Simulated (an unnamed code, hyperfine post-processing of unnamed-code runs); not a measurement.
# 7Li NMR of paramagnetic Li2VP2O8, part 2 of 2

Wanted: contact shifts and dipolar anisotropies of 7Li, 31P and 17O in paramagnetic Li2VP2O8 at 330 K.

DFT, PBEsol+U, plane-wave PAW, default files, collinear spin, scalar-relativistic.

So far. Step 2 (Saturated spin state): Spin density in the bc plane at fractional x = 0.276, with atoms of V and P and O and Li within 0.2 Å of it.

## (3) Spin flips

Above the ordering point the moments are not free: their couplings set the Weiss constant, which scales every shift. Reversing one ion measures these couplings, and shows at once how much of each shift that ion sends.

File input.yaml:

```yaml
crystal:
  lattice:
    - [5.046749, 0.0, 0.0]
    - [0.0, 8.342513, 0.0]
    - [-0.999522, 0.0, 6.932307]
  atoms:
    - { symbol: V, position: [0.2448160226, 0.5024575088, 0.7406064553], spin: -0.8 }
    - { symbol: V, position: [0.7551839774, 0.0024575088, 0.2593935447], spin: 0.8 }
    - { symbol: P, position: [0.6861323297, 0.6805849515, 0.5238213692] }
    - { symbol: P, position: [0.197892766, 0.8220329842, 0.0242968574] }
    - { symbol: P, position: [0.3138676703, 0.1805849515, 0.4761786308] }
    - { symbol: P, position: [0.802107234, 0.3220329842, 0.9757031426] }
    - { symbol: O, position: [0.491195236, 0.8748412162, 0.111114783] }
    - { symbol: O, position: [0.508804764, 0.3748412162, 0.888885217] }
    - { symbol: O, position: [0.0250883684, 0.1081461066, 0.403235132] }
    - { symbol: O, position: [0.9749116316, 0.6081461066, 0.596764868] }
    - { symbol: O, position: [0.218979712, 0.6411702451, 0.9708805778] }
    - { symbol: O, position: [0.781020288, 0.1411702451, 0.0291194222] }
    - { symbol: O, position: [0.7236883882, 0.862807491, 0.4931375407] }
    - { symbol: O, position: [0.4753068838, 0.1534865928, 0.306359945] }
    - { symbol: O, position: [0.2763116118, 0.362807491, 0.5068624593] }
    - { symbol: O, position: [0.8983000523, 0.4312054081, 0.142273761] }
    - { symbol: O, position: [0.4366773403, 0.1006906266, 0.659486723] }
    - { symbol: O, position: [0.5633226597, 0.6006906266, 0.340513277] }
    - { symbol: O, position: [0.0081978549, 0.8277669643, 0.1820271308] }
    - { symbol: O, position: [0.9918021451, 0.3277669643, 0.8179728692] }
    - { symbol: O, position: [0.5246931162, 0.6534865928, 0.693640055] }
    - { symbol: O, position: [0.1016999477, 0.9312054081, 0.857726239] }
    - { symbol: Li, position: [0.2787062618, 0.1443883117, 0.8806763655] }
    - { symbol: Li, position: [0.7212937382, 0.6443883117, 0.1193236345] }
    - { symbol: Li, position: [0.7614381044, 0.9925805932, 0.733181032] }
    - { symbol: Li, position: [0.2385618956, 0.4925805932, 0.266818968] }
magnetization:
  spin_polarized: true
kpoints:
  mp_grid: { grid: [4, 3, 3] }
scf:
  lower_state_search: "off"
  occupations: { method: fermi_dirac, width: 0.02 }
hamiltonian:
  xc: pbesol
  hubbard: [{ species: V, l: d, u_eff: 3.25 }]
output:
  efg:
    contact_densities: true
    quadrupole_moments_barn: { V: -0.052, O: -0.02558, Li: -0.0401 }
  forces: false
```

On the command line:

```sh
$ dft run input.yaml --threads 4 --pin off --max-ram 16384MiB --backend cpu --events-out ev --progress --plain --runs-dir out
```

What it wrote:

```text
[a pick of lines, long numbers rounded; other set-up, energy and force rows are left out]
[...]
atom   1  V  V_zz =    +2.980289   η = 0.5520   by run symmetry: allowed   C_q = -3.7473 MHz
[...]
atom   2  V  V_zz =    +2.980646   η = 0.5519   by run symmetry: allowed   C_q = -3.7477 MHz
[...]
atom   3  P  V_zz =    +3.454350   η = 0.5779   by run symmetry: allowed
[...]
atom   4  P  V_zz =    -2.768036   η = 0.9151   by run symmetry: allowed
[...]
atom   5  P  V_zz =    +3.454331   η = 0.5779   by run symmetry: allowed
[...]
atom   6  P  V_zz =    -2.768046   η = 0.9151   by run symmetry: allowed
[...]
atom   7  O  V_zz =    +9.723780   η = 0.0230   by run symmetry: allowed   C_q = -6.0144 MHz
[...]
atom   8  O  V_zz =    +9.723641   η = 0.0230   by run symmetry: allowed   C_q = -6.0143 MHz
[...]
atom   9  O  V_zz =    +9.061710   η = 0.1201   by run symmetry: allowed   C_q = -5.6049 MHz
[...]
atom  12  O  V_zz =   +10.169630   η = 0.2399   by run symmetry: allowed   C_q = -6.2901 MHz
[...]
atom  13  O  V_zz =   +10.124860   η = 0.3326   by run symmetry: allowed   C_q = -6.2624 MHz
[...]
atom  14  O  V_zz =    +9.462041   η = 0.2074   by run symmetry: allowed   C_q = -5.8525 MHz
[...]
atom  19  O  V_zz =    +9.359173   η = 0.3313   by run symmetry: allowed   C_q = -5.7889 MHz
[...]
atom  20  O  V_zz =    +9.359145   η = 0.3313   by run symmetry: allowed   C_q = -5.7888 MHz
[...]
atom  21  O  V_zz =    +9.461962   η = 0.2074   by run symmetry: allowed   C_q = -5.8524 MHz
[...]
atom  22  O  V_zz =    +7.833046   η = 0.4118   by run symmetry: allowed   C_q = -4.8449 MHz
[...]
atom  23  Li V_zz =    +0.188271   η = 0.2227   by run symmetry: allowed   C_q = -0.1826 MHz
[...]
atom  24  Li V_zz =    +0.188269   η = 0.2226   by run symmetry: allowed   C_q = -0.1825 MHz
[...]
atom  25  Li V_zz =    +0.358639   η = 0.8520   by run symmetry: allowed   C_q = -0.3477 MHz
[...]
atom  26  Li V_zz =    +0.358642   η = 0.8520   by run symmetry: allowed   C_q = -0.3477 MHz
[...]
Occupation matrices written to <dir>
```

Elapsed: 66 s, on 4 threads of Intel Xeon 6975P-C (Granite Rapids), shared host; peak memory 1.7 GiB; 4.2 min of CPU time.

The parallel state has -18530.5895 eV at zero smearing. Each flip reverses one ion with all its periodic images. It gives an energy and, by half the change of the contact field, the share of that set of ions in each shift at 330 K (ppm; atoms of one site can get unlike shares):

```
atom reversed  energy (eV)  change (meV)      Li(1)       Li(2)        P(1)        P(2)         O(1)         O(2)        O(3)
           V1  -18530.5848           4.7  -5.2 / 11  -4.4 / 6.6  761 / 1910  704 / 1210  -1430 / 296  -1950 / 299  -479 / -81
```

In mean-field theory Θ = ΔE (S + 1) / (6 S k_B): Θ = 27 K. Couplings between an ion and its own images are missing, and in this cell images lie no farther than 1.2 times the shortest distance between magnetic ions, so couplings that may matter are lost and this Θ is not relied on. Θ = 0 is used for the shifts.

## (4) The ladder of functionals

Spin transfer to the ligands hangs on how far the functional delocalises the open shell, so other levels show how much the fields depend on it.

Contact fields (T) with all moments parallel; times on 4 threads of Intel Xeon 6975P-C (Granite Rapids), shared host.

| level | moment (μB) | time | Li(1) | Li(2) | P(1) | P(2) | O(1) | O(2) |
| --- | --- | --- | --- | --- | --- | --- | --- | --- |
| PBEsol +U V 3.25 eV | 2.00 | 51 s | 0.00293 | 0.00108 | 1.31 | 0.941 | -0.556 | -0.813 |
| LDA +U V 4 eV | 2.00 | 42 s | 0.00343 | 0.00163 | 1.22 | 0.867 | -0.617 | -0.863 |
| PBEsol +U V 2 eV | 2.00 | 40 s | 0.00328 | 0.00247 | 1.44 | 1.04 | -0.460 | -0.688 |

## (5) From fields to shifts

The shift is δ = B · g μB (S + 1) / (3 k_B (T − Θ)) with g = 2; at 330 K and Θ = 0 K one tesla gives 2035 ppm. The anisotropy is a sum over point dipoles on the V ions, scaled alike; on atoms bound to V, spin in their own p shell adds an anisotropy that this leaves out.

```
 site  nucleus  δ_iso (ppm)  with the calculated Θ  reduced anisotropy (ppm)  asymmetry
Li(1)      7Li          6.0                    6.5                       110       0.26
Li(2)      7Li          2.2                    2.4                       117       0.28
 P(1)      31P         2680                   2920                      -132       0.73
 P(2)      31P         1920                   2090                      -121       0.82
 O(1)      17O        -1130                  -1230                       555       0.10
 O(2)      17O        -1650                  -1800                       641       0.10
 O(3)      17O         -560                   -610                       476       0.07
 O(4)      17O         -625                   -680                       454       0.08
 O(5)      17O         -424                   -461                       493       0.10
 O(6)      17O          154                    168                        51       0.35
 O(7)      17O           89                     97                        61       0.44
 O(8)      17O         -455                   -496                       414       0.10
```

The reduced anisotropy is δ_zz − δ_iso, with zz the principal value farthest from δ_iso. The Weiss constant adds its own doubt: exchange couplings from semilocal functionals with a U can miss even their sign, and a Θ lower by 100 K would lower every shift by 23 %.

7Li MAS at 11.7 T (193.6 MHz), 30 kHz, 330 K; contact and dipolar shift alone, no orbital or quadrupolar part; lines under 1.5 % of the strongest are left out. Lines of the NMR spectrum (strongest = 100):

```
position (ppm)         label  intensity
        -152.7      Li(2) -1        4.4
        -149.0      Li(1) -1        3.8
           2.2  Li(2) centre         99
           6.0  Li(1) centre        100
         157.2      Li(2) +1        3.6
         160.9      Li(1) +1        3.2
```

31P MAS at 11.7 T (201.8 MHz), 30 kHz, 330 K; contact and dipolar shift alone, no orbital or quadrupolar part; lines under 1.5 % of the strongest are left out. Lines of the NMR spectrum (strongest = 100):

| position (ppm) | label | intensity |
| --- | --- | --- |
| 1766.9 | P(2) -1 | 5.4 |
| 1915.5 | P(2) centre | 100 |
| 2064.1 | P(2) +1 | 5.8 |
| 2527.8 | P(1) -1 | 6.0 |
| 2676.4 | P(1) centre | 98 |
| 2825.0 | P(1) +1 | 6.7 |

## (6) Summary of results

| Property | Result |
| --- | --- |
| spin of V | 0.50 |
| Weiss constant, mean field (rough, not used) | 27 K |
| 7Li contact shift at 330 K, Θ = 0 K | 6.0, 2.2 ppm |
| 31P contact shift at 330 K, Θ = 0 K | 2680, 1920 ppm |
| 17O contact shift at 330 K, Θ = 0 K | -1130, -1650, -560, -625, -424, 154, 89, -455 ppm |

In words: At 330 K the V moments shift 7Li on Li(1) by 6.0 ppm, 7Li on Li(2) by 2.2 ppm, 31P on P(1) by 2680 ppm, 31P on P(2) by 1920 ppm, 17O on O(1) by -1130 ppm and 17O on O(2) by -1650 ppm, scaled with a pure Curie law. No measured Weiss constant is at hand, and the one from single flips is too rough to scale with, so the shifts are given for a pure Curie law; each 30 K of Θ would move them by about 9 %. The calculated Θ of 27 K would multiply them by 1.09. Over the levels shown that keep the moment, the field at Li(1) runs from 0.00293 T (PBEsol +U V 3.25 eV) to 0.00343 T (LDA +U V 4 eV). 1 further run of this session (trial settings, or flips that did not finish) is not shown. All this holds only well above the ordering temperature and the strongest exchange, neither of which is computed. The orbital (chemical) shift and the pseudocontact shift from g anisotropy are not included. The moment is taken as spin only; V in this state can carry an orbital part, which tends to lower the real effective moment. For anions bound to the magnetic ion the point-dipole anisotropy lacks the spin in their own p orbitals, and their lines are broad and relax fast. On O(1), O(2), O(4), O(5), O(6) and O(7) and others total and valence fields differ by over a quarter of the total (by up to 2.3 times the total); that core part hangs on the functional and on the program's treatment of the cores, and where it exceeds the total neither size nor sign of the shift is settled. The dipole sum is for a spherical crystallite; bulk susceptibility, which broadens real lines, and quadrupolar couplings are left out.

[Logs are printed without paths, hosts, clocks, repeated set-up lines and the standing remarks that a program may print on its own settings, such as how far it seeks lower states.]

[Hosts, paths, dates, database ids (printed as entryN), source tags and the programs' standing remarks are cut or masked in the printed files.]
